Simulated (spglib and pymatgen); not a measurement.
LaLuS3: one structure

Space group Pnma (No. 62); a = 7.3302 Å, b = 9.8633 Å, c = 6.7051 Å, α = 90.00°, β = 90.00°, γ = 90.00°

```tsv
atom	site	symmetry	x	y	z
La	4c	.m.	0.0924	0.2500	0.0346
Lu	4b	-1	0.0000	0.0000	0.5000
S	8d	1	0.3120	0.0653	0.3198
S	4c	.m.	0.0440	0.7500	0.3687
```

Q: Which reflections appear in the electron diffraction pattern down [010]?

A: one of each Friedel pair, out to 0.51 1/Å (kinematic intensities, thin crystal, no double diffraction; above 0.5 % of the strongest):

| hkl | g (1/Å) | d (Å) | I (%) |
|---|---|---|---|
| 101 | 0.202 | 4.948 | 2.3 |
| 1 0 -1 | 0.202 | 4.948 | 2.3 |
| 200 | 0.273 | 3.665 | 79 |
| 002 | 0.298 | 3.353 | 97 |
| 201 | 0.311 | 3.216 | 1.5 |
| 2 0 -1 | 0.311 | 3.216 | 1.5 |
| 102 | 0.328 | 3.049 | 11 |
| 1 0 -2 | 0.328 | 3.049 | 11 |
| 202 | 0.404 | 2.474 | 100 |
| 2 0 -2 | 0.404 | 2.474 | 100 |
| 301 | 0.436 | 2.296 | 85 |
| 3 0 -1 | 0.436 | 2.296 | 85 |
| 103 | 0.468 | 2.138 | 2.1 |
| 1 0 -3 | 0.468 | 2.138 | 2.1 |
| 302 | 0.506 | 1.975 | 3.2 |
| 3 0 -2 | 0.506 | 1.975 | 3.2 |

Coordinates from mp-1106374 of the Materials Project (computed, not measured). Analysis: spglib and pymatgen, 0.01 Å.
